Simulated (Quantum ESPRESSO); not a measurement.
Cs2InSbCl6, space group Fm-3m (No. 225):

```xyz
10
Lattice="0.0000 5.6711 5.6711 5.6711 0.0000 5.6711 5.6711 5.6711 0.0000" Properties=species:S:1:pos:R:3 pbc="T T T"
Cs     8.5066     8.5066     8.5066
Cs     2.8355     2.8355     2.8355
In     5.6711     5.6711     5.6711
Sb     0.0000     0.0000     0.0000
Cl     2.6769     5.6711     5.6711
Cl     8.6653     5.6711     5.6711
Cl     5.6711     2.6769     5.6711
Cl     5.6711     8.6653     5.6711
Cl     5.6711     5.6711     2.6769
Cl     5.6711     5.6711     8.6653
```
The geometry is a computed Materials Project entry, not a measured one. It is Cs2InSbCl6 in Fm-3m; whether this form has been observed was not checked. Stability against distortions was not tested.

```csv
site,Wyckoff letter,site symmetry
Cs,c,-43m
In,b,m-3m
Sb,a,m-3m
Cl,e,4mm
```

Cores are frozen. Against all-electron runs on small test molecules, this scheme's |Vzz| missed by −3 to −9 % on Cl.

Where does symmetry force the field gradient to vanish or to be axial, and what does PBE PAW (JTH datasets; density from pw.x of a modified build of Quantum ESPRESSO, gradients reconstructed from it by a script) give?


```tsv
site	by symmetry	Vzz (a.u.)	η_Q
Cs	vanishes (cubic site)	0	–
In	vanishes (cubic site)	0	–
Sb	vanishes (cubic site)	0	–
Cl	axial, η = 0 (an axis of order 3 or more)	1.233	0.00
```
